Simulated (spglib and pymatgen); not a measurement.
NaTi5Se8 in C2/m

Space group C2/m (No. 12); a = 18.9666 Å, b = 3.6406 Å, c = 9.0408 Å, α = γ = 90.00°, β = 104.93°

```json
[
 {"atom": "Na", "site": "2d", "symmetry": "2/m", "x": "0.0000", "y": "0.5000", "z": "0.5000"},
 {"atom": "Ti", "site": "2a", "symmetry": "2/m", "x": "0.0000", "y": "0.0000", "z": "0.0000"},
 {"atom": "Ti", "site": "4i", "symmetry": "m", "x": "0.3497", "y": "0.0000", "z": "0.0161"},
 {"atom": "Ti", "site": "4i", "symmetry": "m", "x": "0.2904", "y": "0.0000", "z": "0.6487"},
 {"atom": "Se", "site": "4i", "symmetry": "m", "x": "0.0745", "y": "0.5000", "z": "0.1713"},
 {"atom": "Se", "site": "4i", "symmetry": "m", "x": "0.0821", "y": "0.0000", "z": "0.8062"},
 {"atom": "Se", "site": "4i", "symmetry": "m", "x": "0.1603", "y": "0.0000", "z": "0.4962"},
 {"atom": "Se", "site": "4i", "symmetry": "m", "x": "0.2386", "y": "0.0000", "z": "0.1556"}
]
```

Problem. List all atoms of the conventional cell.

Solution. 28 atoms, in fractional coordinates:

| atom | x | y | z |
|---|---|---|---|
| Na | 0.0000 | 0.5000 | 0.5000 |
| Na | 0.5000 | 0.0000 | 0.5000 |
| Ti | 0.0000 | 0.0000 | 0.0000 |
| Ti | 0.5000 | 0.5000 | 0.0000 |
| Ti | 0.1503 | 0.5000 | 0.9839 |
| Ti | 0.3497 | 0.0000 | 0.0161 |
| Ti | 0.6503 | 0.0000 | 0.9839 |
| Ti | 0.8497 | 0.5000 | 0.0161 |
| Ti | 0.2096 | 0.5000 | 0.3513 |
| Ti | 0.2904 | 0.0000 | 0.6487 |
| Ti | 0.7096 | 0.0000 | 0.3513 |
| Ti | 0.7904 | 0.5000 | 0.6487 |
| Se | 0.0745 | 0.5000 | 0.1713 |
| Se | 0.4255 | 0.0000 | 0.8287 |
| Se | 0.5745 | 0.0000 | 0.1713 |
| Se | 0.9255 | 0.5000 | 0.8287 |
| Se | 0.0821 | 0.0000 | 0.8062 |
| Se | 0.4179 | 0.5000 | 0.1938 |
| Se | 0.5821 | 0.5000 | 0.8062 |
| Se | 0.9179 | 0.0000 | 0.1938 |
| Se | 0.1603 | 0.0000 | 0.4962 |
| Se | 0.3397 | 0.5000 | 0.5038 |
| Se | 0.6603 | 0.5000 | 0.4962 |
| Se | 0.8397 | 0.0000 | 0.5038 |
| Se | 0.2386 | 0.0000 | 0.1556 |
| Se | 0.2614 | 0.5000 | 0.8444 |
| Se | 0.7386 | 0.5000 | 0.1556 |
| Se | 0.7614 | 0.0000 | 0.8444 |

Structure: Materials Project mp-977244, relaxed with DFT. Worked out with spglib and pymatgen to 0.01 Å.
